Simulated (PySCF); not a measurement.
Gas-phase reaction: BBr₃ + 4 H ⇌ 3 HBr + BH

Method: PySCF energies plus ideal-gas RRHO corrections (1 bar). † marks an energy on the PBE0/def2-TZVP geometry and frequencies; other levels use their own. 6-31G* has spherical d functions here. Open shells (unrestricted): H (multiplicity 2); the rest are closed-shell singlets. Br: all electrons, no relativistic terms.

PBE0/def2-SVP† gives ΔH°(298 K) = -233 kJ.

What do HF/6-31G*, ωB97M-V/def2-TZVP†, BLYP/def2-TZVP† give?

HF/6-31G*: -152 kJ; ωB97M-V/def2-TZVP†: -313 kJ; BLYP/def2-TZVP†: -341 kJ. For scale, ΔH°(298 K) is -233 kJ at this level, -313 kJ at ωB97M-V/def2-TZVP†, and runs from -449 to -152 kJ over the 20 levels computed.
